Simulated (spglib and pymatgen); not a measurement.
# Nd₃Te₄ in I-43d

Space group I-43d (No. 220); a = 9.559 Å, b = 9.559 Å, c = 9.559 Å, α = 90.00°, β = 90.00°, γ = 90.00°

| atom | site | symmetry | x | y | z |
|---|---|---|---|---|---|
| Nd | 12a | -4.. | 0.0000 | 0.2500 | 0.3750 |
| Te | 16c | .3. | 0.0731 | 0.0731 | 0.0731 |

Q: What layers does a cut along (111) meet, and what is the surface unit cell?

A: Surface mesh 13.518 Å × 13.518 Å, angle 120.0°, area 158.26 Å². The stacking repeats (up to a lateral shift) every 2.759 Å. Layers (atoms within 0.1 Å grouped), per mesh:

| layer | height (Å) | atoms | gap to next (Å) |
|---|---|---|---|
| 1 | 0.00 | Nd3 | 0.29 |
| 2 | 0.29 | Te3 | 0.23 |
| 3 | 0.52 | Te | 0.86 |
| 4 | 1.38 | Nd3 | 0.29 |
| 5 | 1.67 | Te3 | 0.23 |
| 6 | 1.90 | Te | 0.86 |

The structure is the DFT-relaxed one (GGA, GGA+U or r2SCAN) of Materials Project entry mp-2204. (spglib and pymatgen; tolerance 0.01 Å.)
